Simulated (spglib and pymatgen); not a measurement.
Space group P-3m1 (No. 164); a = 2.954 Å, b = 2.954 Å, c = 4.822 Å, α = 90.00°, β = 90.00°, γ = 120.00°

```
atom  site  symmetry       x       y       z
----  ----  --------  ------  ------  ------
Ti      2d       3m.  0.6667  0.3333  0.2700
O       1a      -3m.  0.0000  0.0000  0.0000
```

### Question
Decompose the zone-centre vibrations into irreducible representations and say which are IR or Raman active.

### Answer
Point group -3m, 3 atoms in the primitive cell, 9 modes. Γ = A1g + Eg + 2A2u + 2Eu. Acoustic: A2u + Eu. IR active: A2u + Eu. Raman active: A1g + Eg. Silent: none. (Labels as in phonopy's character tables, standard setting.)

The structure is the DFT-relaxed one (GGA, GGA+U or r2SCAN) of Materials Project entry mp-1215. (spglib and pymatgen; tolerance 0.01 Å.)
